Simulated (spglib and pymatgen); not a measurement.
Space group Pnma (No. 62); a = 6.4134 Å, b = 3.8699 Å, c = 7.2164 Å, α = β = γ = 90.00°

```csv
atom,site,symmetry,x,y,z
Hf,4c,.m.,0.0096,0.2500,0.8080
Si,4c,.m.,0.2798,0.2500,0.1009
Cu,4c,.m.,0.1692,0.2500,0.4222
```

### Question
Expand the sites to the full conventional cell.

### Answer
12 atoms, in fractional coordinates:

```csv
atom,x,y,z
Hf,0.0096,0.2500,0.8080
Hf,0.4904,0.7500,0.3080
Hf,0.5096,0.2500,0.6920
Hf,0.9904,0.7500,0.1920
Si,0.2202,0.7500,0.6009
Si,0.2798,0.2500,0.1009
Si,0.7202,0.7500,0.8991
Si,0.7798,0.2500,0.3991
Cu,0.1692,0.2500,0.4222
Cu,0.3308,0.7500,0.9222
Cu,0.6692,0.2500,0.0778
Cu,0.8308,0.7500,0.5778
```

Structure: Materials Project mp-22489, relaxed with DFT. Worked out with spglib and pymatgen to 0.01 Å.
